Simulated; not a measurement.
C3H7O2, SMILES C[C](O)CO, multiplicity 2.

Geometry optimised at B3LYP-D3(BJ)/def2-SVP. The isomer is the one that the SMILES or the coordinates give; other isomers of the formula were not compared. Other conformers were not sampled.

Two levels are set side by side: PBE/def2-SVPD and PBE0/def2-SVPD. Energy differences of separate SCF runs at the same geometry; the states with an electron removed or added have multiplicity 1 and 1. Differences are taken from unrounded values.

```csv
quantity,PBE0,PBE,PBE minus PBE0
vertical ionisation energy (eV),7.53,7.26,-0.27
```
